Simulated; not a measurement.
Species: TaH₄ (charge 0, doublet). The spin state was set by rule; other spins were not relaxed. 
Geometry from a B3LYP-D3(BJ)/def2-TZVP optimisation:
```
Ta
H 1 1.7756
H 1 1.7756 2 111.36
H 1 1.7756 2 111.36 3 117.78
H 1 1.7756 2 105.75 4 121.11
```
Charge 0, spin multiplicity 2.

Wanted: vertical ionisation energy (to the singlet state of charge +1; each state is the SCF solution reached for its spin; the molecule has degenerate orbitals, so one determinant may break the symmetry; for the singlet T1 is 0.026), in eV. Valence correlation only, unless marked. Open shells are spin-unrestricted. Spin-orbit coupling is left out. Frozen are the shells of the preceding noble gas and the d and f shells that filled before the atom's block. In def2 rows, elements after Kr have scalar-relativistic effective core potentials. CBS(X,Y): correlation extrapolated as X^-3; Hartree-Fock from the larger set.

```
level                                 program  vertical ionisation energy (eV)
------------------------------------  -------  -------------------------------
MP2/CBS(def2-TZVPPD,def2-QZVPPD)      unnamed                             7.79
RI-MP2/def2-QZVPPD                    unnamed                             7.77
RI-MP2/CBS(def2-TZVPPD,def2-QZVPPD)   unnamed                             7.79
SCS-MP2/def2-SVPD                     unnamed                             7.54
SCS-MP2/def2-QZVPPD                   unnamed                             7.63
CCSD/CBS(def2-TZVPPD,def2-QZVPPD)     unnamed                             7.79
CCSD(T)/CBS(def2-TZVPPD,def2-QZVPPD)  unnamed                             7.82
```
